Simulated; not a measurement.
## NbP in Fm-3m

Space group Fm-3m (No. 225); a = b = c = 5.072 Å, α = β = γ = 90.00°

```
atom  site  symmetry       x       y       z
----  ----  --------  ------  ------  ------
P       4a      m-3m  0.0000  0.0000  0.0000
Nb      4b      m-3m  0.5000  0.5000  0.5000
```

Task: What layers does a cut along (211) meet, and what is the surface unit cell?

Result: Surface mesh 3.587 Å × 8.786 Å, angle 90.0°, area 31.51 Å². The stacking repeats (up to a lateral shift) every 1.035 Å. Layers (atoms within 0.1 Å grouped), per mesh:

```json
[
 {"layer": "1", "height (Å)": "0.00", "atoms": "Nb P", "gap to next (Å)": "1.04"}
]
```

The structure was relaxed: PBE, not spin-polarised, no dispersion term. The cell is a decorated prototype, which may or may not be a known phase. Analysis: spglib and pymatgen, 0.01 Å.
